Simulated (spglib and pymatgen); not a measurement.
```cif
data_Ag9I3S3
_chemical_formula_sum 'Ag9 S3 I3'
_space_group_name_H-M_alt 'R3 :H'
_space_group_IT_number 146
_space_group_name_Hall 'R 3'
_cell_length_a 7.00573
_cell_length_b 7.00573
_cell_length_c 8.60060
_cell_angle_alpha 90.000
_cell_angle_beta 90.000
_cell_angle_gamma 120.000
loop_
_atom_site_label
_atom_site_type_symbol
_atom_site_symmetry_multiplicity
_atom_site_Wyckoff_symbol
_atom_site_fract_x
_atom_site_fract_y
_atom_site_fract_z
_atom_site_occupancy
Ag1 Ag 9 b 0.07025 0.28457 0.31166 1
S1 S 3 a 0.00000 0.00000 0.53080 1
I1 I 3 a 0.00000 0.00000 0.99820 1
```

### Question
State what symmetry allows for the dielectric, piezoelectric and elastic tensors.

### Answer
```
Property                                                                                                             Result
------------------------  -------------------------------------------------------------------------------------------------
Point group                                                                                                               3
Centre of inversion                                                                                                      no
Chiral (Sohncke) group                                                                                                  yes
Spontaneous polarisation                                                                              allowed, components z
Dielectric tensor                                                                     2 independent; non-zero ε11, ε22, ε33
Piezoelectric tensor                6 independent; non-zero d11, d12, d14, d15, d16, d21, d22, d24, d25, d26, d31, d32, d33
Elastic tensor            7 independent; non-zero C11, C12, C13, C14, C15, C22, C23, C24, C25, C33, C44, C46, C55, C56, C66
```

(Cartesian frame: a along x, b in the xy plane; Voigt indices.)

Structure: Materials Project mp-22995, relaxed with DFT. Worked out with spglib and pymatgen to 0.01 Å.
